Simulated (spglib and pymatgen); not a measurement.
Film: Cs2YAgCl6, Fm-3m (No. 225), a = b = c = 10.8682 Å, α = β = γ = 90.00°.

Substrate: InP, F-43m (No. 216), a = b = c = 5.9039 Å, α = β = γ = 90.00°; face (111).

How well do low-index faces of Cs2YAgCl6 match InP (111)? Give a small common cell within about 3 % in length and 1 % in angle.

This is not unique; one that fits is lattice matching after Zur and McGill, cells up to 250 Å², about 3 % in length and 1 % in angle, strain as put on the film; geometry alone, chemistry at the interface ignored.

```json
[
 {"film face": "(001)", "film meshes": "none", "substrate meshes": "–", "area (Å²)": "–", "side 1 (Å)": "–", "side 2 (Å)": "–", "angle (°)": "–", "strain 1 (%)": "–", "strain 2 (%)": "–"},
 {"film face": "(110)", "film meshes": "none", "substrate meshes": "–", "area (Å²)": "–", "side 1 (Å)": "–", "side 2 (Å)": "–", "angle (°)": "–", "strain 1 (%)": "–", "strain 2 (%)": "–"},
 {"film face": "(111)", "film meshes": "4", "substrate meshes": "13", "area (Å²)": "196.2", "side 1 (Å)": "15.05", "side 2 (Å)": "15.05", "angle (°)": "60.0", "strain 1 (%)": "-2.1", "strain 2 (%)": "-2.1"},
 {"film face": "(211)", "film meshes": "none", "substrate meshes": "–", "area (Å²)": "–", "side 1 (Å)": "–", "side 2 (Å)": "–", "angle (°)": "–", "strain 1 (%)": "–", "strain 2 (%)": "–"}
]
```

InP: Structure: Materials Project mp-20351, relaxed with DFT.

Structure: Materials Project mp-1112288, relaxed with DFT. By spglib and pymatgen, symprec 0.01 Å.
